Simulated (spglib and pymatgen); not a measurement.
Space group I4₁/acd, origin choice 1 (No. 142); a = b = 7.576 Å, c = 15.147 Å, α = β = γ = 90.00°

```json
[
 {"atom": "Pr", "site": "8b", "symmetry": "2.22", "x": "0.0000", "y": "0.0000", "z": "0.2500"},
 {"atom": "B", "site": "32g", "symmetry": "1", "x": "0.1671", "y": "0.1433", "z": "0.0818"},
 {"atom": "Ru", "site": "32g", "symmetry": "1", "x": "0.1158", "y": "0.3556", "z": "0.1882"}
]
```

Task: What layers does a cut along (001) meet, and what is the surface unit cell?

Result: Surface mesh 7.576 Å × 7.576 Å, angle 90.0°, area 57.40 Å². The stacking repeats (up to a lateral shift) every 7.574 Å. Layers (atoms within 0.1 Å grouped), per mesh:

| layer | height (Å) | atoms | gap to next (Å) |
|---|---|---|---|
| 1 | 0.00 | B4 | 0.30 |
| 2 | 0.30 | Ru4 | 0.94 |
| 3 | 1.24 | Pr2 | 0.94 |
| 4 | 2.18 | Ru4 | 0.30 |
| 5 | 2.48 | B4 | 1.31 |
| 6 | 3.79 | B4 | 0.30 |
| 7 | 4.09 | Ru4 | 0.94 |
| 8 | 5.03 | Pr2 | 0.94 |
| 9 | 5.96 | Ru4 | 0.30 |
| 10 | 6.27 | B4 | 1.31 |

The structure is the DFT-relaxed one (GGA, GGA+U or r2SCAN) of Materials Project entry mp-1200756. Worked out with spglib and pymatgen to 0.01 Å.
